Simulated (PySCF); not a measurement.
Gas-phase reaction: SiCl3NH2 + 2 NH = 3 N + 3 Cl + SiH4

Energies from PySCF, thermal terms from the rigid-rotor harmonic-oscillator model, ideal gas at 1 bar. † marks an energy on the PBE0/def2-TZVP geometry and frequencies; other levels use their own. 6-31G* has spherical d functions here. Open shells (unrestricted): NH (multiplicity 3), N (multiplicity 4), Cl (multiplicity 2, electronic degeneracy 6); the rest are closed-shell singlets. Spin-orbit splitting is ignored; it lowers the true energy and changes the entropy of Cl. SiCl3NH2: computed as isolated molecules; such fragments, hydroxides, amides, oligomers or adducts are transient or little studied in the gas. The harmonic model lacks anharmonicity and excited electronic states, which grow with temperature; levels with a mode under 35 cm⁻¹ are left out. Internal rotation in SiCl3NH2 is treated as a harmonic vibration of one conformer, which makes the entropy rough.

| level | ΔE electronic, kJ | ΔH°(298 K), kJ | ΔS°(298 K), J/K | ΔG°(2500 K), kJ |
|---|---|---|---|---|
| HF/6-31G* | 939 | 905 | 452 | -242 |
| PBE/def2-SVP | 1792 | 1762 | 445 | 630 |
| PBE0/def2-TZVP | 1753 | 1721 | 448 | 582 |
| r2SCAN/def2-TZVP† | 1743 | 1710 | 448 | 571 |
| ωB97M-V/def2-TZVP† | 1760 | 1727 | 448 | 588 |
ΔH° is lowest at HF/6-31G* and highest at PBE/def2-SVP. No reference value is set beside these.
